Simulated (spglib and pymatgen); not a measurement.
Ca$_{3}$AlSb$_{3}$: one structure

```cif
data_Al4Ca12Sb12
_chemical_formula_sum 'Ca12 Al4 Sb12'
_space_group_name_H-M_alt 'Pnma'
_space_group_IT_number 62
_space_group_name_Hall '-P 2ac 2n'
_cell_length_a 12.93827
_cell_length_b 4.51343
_cell_length_c 14.33343
_cell_angle_alpha 90.000
_cell_angle_beta 90.000
_cell_angle_gamma 90.000
loop_
_atom_site_label
_atom_site_type_symbol
_atom_site_symmetry_multiplicity
_atom_site_Wyckoff_symbol
_atom_site_fract_x
_atom_site_fract_y
_atom_site_fract_z
_atom_site_occupancy
Ca1 Ca 4 c 0.05930 0.25000 0.11100 1
Ca2 Ca 4 c 0.15075 0.75000 0.49597 1
Ca3 Ca 4 c 0.27168 0.25000 0.27958 1
Al1 Al 4 c 0.06762 0.25000 0.70319 1
Sb1 Sb 4 c 0.24452 0.75000 0.11930 1
Sb2 Sb 4 c 0.11305 0.25000 0.88936 1
Sb3 Sb 4 c 0.03940 0.25000 0.35006 1
```

Task: Compute the powder pattern for Cu Kα radiation (λ = 1.54184 Å).

Result: Simulated powder pattern, Cu Kα, λ = 1.54184 Å (kinematic, ideal powder, no thermal factors, no anomalous dispersion; the 30 strongest lines at most, above 1 %, up to 2θ = 90°):

| 2θ (°) | I/Imax (%) | hkl |
|---|---|---|
| 24.04 | 43 | (210) |
| 24.08 | 84 | (302) |
| 24.30 | 68 | (112) |
| 24.85 | 100 | (004)+(211) |
| 27.18 | 25 | (013) |
| 27.87 | 32 | (303) |
| 28.06 | 32 | (113) |
| 29.31 | 49 | (311) |
| 30.55 | 59 | (213) |
| 31.98 | 22 | (105) |
| 34.10 | 46 | (410) |
| 34.85 | 57 | (214) |
| 39.77 | 34 | (215) |
| 39.95 | 54 | (020) |
| 40.68 | 36 | (511) |
| 42.65 | 9.7 | (414) |
| 42.85 | 31 | (315) |
| 43.30 | 25 | (306) |
| 43.43 | 15 | (116) |
| 44.60 | 20 | (513) |
| 46.19 | 12 | (603) |
| 47.19 | 28 | (322) |
| 47.62 | 20 | (024) |
| 49.41 | 12 | (323) |
| 50.97 | 11 | (008)+(217) |
| 52.06 | 11 | (125) |
| 60.37 | 19 | (326) |
| 63.60 | 10 | (219)+(132) |
| 64.21 | 13 | (813) |
| 65.85 | 20 | (319) |

Coordinates from mp-18300 of the Materials Project (computed, not measured). (spglib and pymatgen; tolerance 0.01 Å.)
